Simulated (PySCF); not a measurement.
Gas-phase reaction: 2 F2 + 2 CH2CHF + C2H6 ⇌ 6 CH2F

Method: PySCF energies (xtb for GFN2) plus ideal-gas RRHO corrections (1 bar). † marks an energy on the PBE0/def2-TZVP geometry and frequencies; other levels use their own. CCSD(T) freezes the core. 6-31G* has spherical d functions here. Open shells (unrestricted): CH2F (multiplicity 2); the rest are closed-shell singlets. GFN2 has no spin-polarisation term. CH2F: computed as isolated molecules; such fragments, hydroxides, amides, oligomers or adducts are transient or little studied in the gas. CCSD(T) isn't extrapolated to the basis-set limit; its ΔH°(298 K) is 173.3 kJ in def2-SVP and 168.4 kJ in def2-TZVPP. The harmonic model lacks anharmonicity and excited electronic states, which grow with temperature; levels with a mode under 35 cm⁻¹ are left out. Internal rotation in C2H6 is treated as a harmonic vibration of one conformer, which makes the entropy rough.

ΔH° and ΔS° at 298 K: BLYP/def2-TZVP† 152 kJ, 280 J/K; CCSD(T)/def2-SVP† 173 kJ, 280 J/K; GFN2-xTB 535 kJ, 293 J/K; HF/6-31G* -217 kJ, 273 J/K.

### Question
With the heat capacities included, give log10 K (1 bar) at 600, 800, 1200, 1600, 2500 K from BLYP/def2-TZVP†, CCSD(T)/def2-SVP†, GFN2-xTB, HF/6-31G*.

### Answer
| T (K) | BLYP/def2-TZVP† | CCSD(T)/def2-SVP† | GFN2-xTB | HF/6-31G* |
|---|---|---|---|---|
| 600 | 1.6 | -0.2 | -30.9 | 33.3 |
| 800 | 5.1 | 3.7 | -19.1 | 28.6 |
| 1200 | 8.5 | 7.5 | -7.4 | 24.0 |
| 1600 | 10.1 | 9.4 | -1.5 | 21.6 |
| 2500 | 11.7 | 11.3 | 4.6 | 18.8 |
